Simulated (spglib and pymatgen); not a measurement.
# Ba(Ge3Pt)4 structure problem

Here is the system:

```
Ba(Ge3Pt)4
1.0
   -4.36143     4.36143     4.36143
    4.36143    -4.36143     4.36143
    4.36143     4.36143    -4.36143
Ba Ge Pt
1 12 4
Direct
  0.00000   0.00000   0.00000
  0.84757   0.49074   0.64317
  0.15243   0.50926   0.35683
  0.84757   0.20440   0.35683
  0.15243   0.79560   0.64317
  0.64317   0.84757   0.49074
  0.35683   0.15243   0.50926
  0.35683   0.84757   0.20440
  0.64317   0.15243   0.79560
  0.49074   0.64317   0.84757
  0.50926   0.35683   0.15243
  0.20440   0.35683   0.84757
  0.79560   0.64317   0.15243
  0.50000   0.50000   0.50000
  0.00000   0.00000   0.50000
  0.50000   0.00000   0.00000
  0.00000   0.50000   0.00000
```

Task: Find the space group, the conventional cell and the occupied Wyckoff positions.

Result: Cubic, point group m-3, Pearson symbol cI34; the primitive cell holds 17 atoms. Sites, in one of the equivalent choices of origin:

Space group Im-3 (No. 204); a = b = c = 8.7229 Å, α = β = γ = 90.00°

```
atom  site  symmetry       x       y       z
----  ----  --------  ------  ------  ------
Ba      2a      m-3.  0.0000  0.0000  0.0000
Ge     24g       m..  0.0000  0.1524  0.3568
Pt      8c      .-3.  0.2500  0.2500  0.2500
```

The structure is the DFT-relaxed one (GGA, GGA+U or r2SCAN) of Materials Project entry mp-642304. By spglib and pymatgen, symprec 0.01 Å.
